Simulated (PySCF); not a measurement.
cyanogen (C2N2), singlet, geometry from GFN2-xTB; PySCF with HF/def2-SVPD, polarisability by finite fields.

The PySCF input:
```python
from pyscf import gto, scf

mol = gto.M(
    atom='''
N    -0.000000   -0.000000   -1.835109
C    -0.000000   -0.000000   -0.689099
C     0.000000    0.000000    0.689099
N     0.000000    0.000000    1.835109
''',
    basis='def2-svpd',
    charge=0,
    spin=0,
    verbose=4,
)

mf = scf.RHF(mol)
mf.conv_tol = 1e-11
mf.kernel()
h0, z, done = mf.get_hcore(), mol.intor('int1e_r')[2], []
def energy(F):
    f = mf.copy()
    f.scf_summary = {}
    f.get_hcore = lambda *a: h0 + F * z
    e = f.kernel(mf.make_rdm1())
    done.append(f.converged)
    return e
F = 0.005
alpha = -(energy(F) + energy(-F) - 2 * mf.e_tot) / F**2
print('alpha_zz =', alpha)
```

It wrote (shortened):

```
PySCF version 2.14.0

[INPUT] verbose = 4
[INPUT] num. atoms = 4
[INPUT] num. electrons = 26
[INPUT] charge = 0
[INPUT] spin (= nelec alpha-beta = 2S) = 0
[INPUT] symmetry False subgroup None
[INPUT] Mole.unit = angstrom
[INPUT] Symbol           X                Y                Z      unit          X                Y                Z       unit  Magmom
[...]
nuclear repulsion = 77.2849163188434
number of shells = 32
number of NR pGTOs = 120
number of NR cGTOs = 80
basis = def2-svpd
ecp = {}

******** <class 'pyscf.scf.hf.RHF'> ********
method = RHF
initial guess = minao
damping factor = 0
level_shift factor = 0
DIIS = <class 'pyscf.scf.diis.CDIIS'>
diis_start_cycle = 1
diis_space = 8
diis_damp = 0
SCF conv_tol = 1e-11
SCF conv_tol_grad = None
SCF max_cycles = 50
direct_scf = True
direct_scf_tol = 1e-13
Set gradient conv threshold to 3.16228e-06
Initial guess from minao.
init E= -185.098763544152
[...]
cycle= 1 E= -184.318165808127  delta_E= 0.781  |g|= 0.65  |ddm|= 2.76
[...]
cycle= 2 E= -184.361697987394  delta_E= -0.0435  |g|= 0.625  |ddm|= 0.912
[...]
cycle= 3 E= -184.442851436799  delta_E= -0.0812  |g|= 0.0693  |ddm|= 0.687
[...]
cycle= 4 E= -184.444783921014  delta_E= -0.00193  |g|= 0.0235  |ddm|= 0.179
[...]
cycle= 5 E= -184.44501352385  delta_E= -0.00023  |g|= 0.0046  |ddm|= 0.101
[...]
cycle= 6 E= -184.445022090348  delta_E= -8.57e-06  |g|= 0.000978  |ddm|= 0.018
[...]
cycle= 7 E= -184.445022356913  delta_E= -2.67e-07  |g|= 8.78e-05  |ddm|= 0.002
[...]
cycle= 8 E= -184.445022360281  delta_E= -3.37e-09  |g|= 1.22e-05  |ddm|= 0.000275
[...]
cycle= 9 E= -184.445022360352  delta_E= -7.2e-11  |g|= 1.61e-06  |ddm|= 7.58e-05
[...]
cycle= 10 E= -184.445022360354  delta_E= -1.76e-12  |g|= 1.76e-07  |ddm|= 9.54e-06
[...]
Extra cycle  E= -184.445022360355  delta_E= -6.25e-13  |g|= 6.77e-08  |ddm|= 9.91e-07
converged SCF energy = -184.445022360355

******** <class 'pyscf.scf.hf.RHF'> ********
method = RHF
initial guess = minao
damping factor = 0
level_shift factor = 0
DIIS = <class 'pyscf.scf.diis.CDIIS'>
diis_start_cycle = 1
diis_space = 8
diis_damp = 0
SCF conv_tol = 1e-11
SCF conv_tol_grad = None
SCF max_cycles = 50
direct_scf = True
direct_scf_tol = 1e-13
Overwritten attributes  get_hcore  of <class 'pyscf.scf.hf.RHF'>
Set gradient conv threshold to 3.16228e-06
init E= -184.445022360355
[...]
cycle= 1 E= -184.445490782015  delta_E= -0.000468  |g|= 0.0271  |ddm|= 0.0589
[...]
cycle= 2 E= -184.445556967201  delta_E= -6.62e-05  |g|= 0.0201  |ddm|= 0.0636
[...]
cycle= 3 E= -184.445653450318  delta_E= -9.65e-05  |g|= 0.00289  |ddm|= 0.023
[...]
cycle= 4 E= -184.445656646636  delta_E= -3.2e-06  |g|= 0.000283  |ddm|= 0.0126
[...]
cycle= 5 E= -184.445656671004  delta_E= -2.44e-08  |g|= 0.000209  |ddm|= 0.000815
[...]
cycle= 6 E= -184.445656681038  delta_E= -1e-08  |g|= 4.25e-05  |ddm|= 0.000263
[...]
cycle= 7 E= -184.445656681496  delta_E= -4.58e-10  |g|= 1.22e-05  |ddm|= 8.1e-05
[...]
cycle= 8 E= -184.445656681542  delta_E= -4.59e-11  |g|= 1.57e-06  |ddm|= 2.37e-05
[...]
cycle= 9 E= -184.445656681543  delta_E= -1.02e-12  |g|= 1.56e-07  |ddm|= 9.82e-06
[...]
Extra cycle  E= -184.445656681544  delta_E= -3.98e-13  |g|= 6.15e-08  |ddm|= 9.94e-07
converged SCF energy = -184.445656681544

******** <class 'pyscf.scf.hf.RHF'> ********
method = RHF
initial guess = minao
damping factor = 0
level_shift factor = 0
DIIS = <class 'pyscf.scf.diis.CDIIS'>
diis_start_cycle = 1
diis_space = 8
diis_damp = 0
SCF conv_tol = 1e-11
SCF conv_tol_grad = None
SCF max_cycles = 50
direct_scf = True
direct_scf_tol = 1e-13
Set gradient conv threshold to 3.16228e-06
init E= -184.445022360355
[...]
cycle= 1 E= -184.445490782015  delta_E= -0.000468  |g|= 0.0271  |ddm|= 0.0589
[...]
cycle= 2 E= -184.445556967201  delta_E= -6.62e-05  |g|= 0.0201  |ddm|= 0.0636
[...]
cycle= 3 E= -184.445653450318  delta_E= -9.65e-05  |g|= 0.00289  |ddm|= 0.023
[...]
cycle= 4 E= -184.445656646636  delta_E= -3.2e-06  |g|= 0.000283  |ddm|= 0.0126
[...]
cycle= 5 E= -184.445656671003  delta_E= -2.44e-08  |g|= 0.000209  |ddm|= 0.000815
[...]
cycle= 6 E= -184.445656681038  delta_E= -1e-08  |g|= 4.25e-05  |ddm|= 0.000263
[...]
cycle= 7 E= -184.445656681497  delta_E= -4.59e-10  |g|= 1.22e-05  |ddm|= 8.1e-05
[...]
cycle= 8 E= -184.445656681541  delta_E= -4.41e-11  |g|= 1.57e-06  |ddm|= 2.37e-05
[...]
cycle= 9 E= -184.445656681543  delta_E= -1.36e-12  |g|= 1.56e-07  |ddm|= 9.82e-06
[...]
Extra cycle  E= -184.445656681544  delta_E= -1.48e-12  |g|= 6.15e-08  |ddm|= 9.94e-07
converged SCF energy = -184.445656681544
alpha_zz = 50.74569511634763
```
